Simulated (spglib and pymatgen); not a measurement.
## Cr5B2P: one structure

```
Cr5B2P
1.0
   -2.77366     2.77366     5.15571
    2.77366    -2.77366     5.15571
    2.77366     2.77366    -5.15571
Cr B P
10 4 2
Direct
  0.50000   0.50000   0.00000
  0.00000   0.00000   0.00000
  0.52986   0.02986   0.83738
  0.47014   0.97014   0.16262
  0.02986   0.19248   0.50000
  0.97014   0.80752   0.50000
  0.19248   0.69248   0.16262
  0.80752   0.30752   0.83738
  0.69248   0.52986   0.50000
  0.30752   0.47014   0.50000
  0.88179   0.38179   0.26357
  0.11821   0.61821   0.73643
  0.38179   0.11821   0.50000
  0.61821   0.88179   0.50000
  0.25000   0.25000   0.00000
  0.75000   0.75000   0.00000
```

Task: Compute the reciprocal basis b1, b2, b3 (a_i·b_j = 2π δ_ij).

Result: rows in 1/Å:
```
0.0000  1.1327  0.6093
1.1327  0.0000  0.6093
1.1327  1.1327  0.0000
```

Zone volume 1.563 Å⁻³.

Task: Reduce the Γ-centred 10×10×10 Monkhorst–Pack mesh by symmetry and time reversal: how many points are left?

Result: 102 of 1000.

Task: Which high-symmetry points and path would a band plot use?

Result: Several could match; the one computed here: the path of Hinuma et al. (seekpath, lattice type tI2): Γ–X, X–P, P–N, N–Γ, Γ–M, M–S, S_0–Γ, X–R, G–M.

| point | k1 | k2 | k3 |
|---|---|---|---|
| Γ | 0.0000 | 0.0000 | 0.0000 |
| X | 0.0000 | 0.0000 | 0.5000 |
| P | 0.2500 | 0.2500 | 0.2500 |
| N | 0.0000 | 0.5000 | 0.0000 |
| M | 0.5000 | 0.5000 | -0.5000 |
| S | 0.3224 | 0.6776 | -0.3224 |
| S_0 | -0.3224 | 0.3224 | 0.3224 |
| R | -0.1447 | 0.1447 | 0.5000 |
| G | 0.5000 | 0.5000 | -0.1447 |

Coordinates from mp-1189261 of the Materials Project (computed, not measured). Analysis: spglib and pymatgen, 0.01 Å.
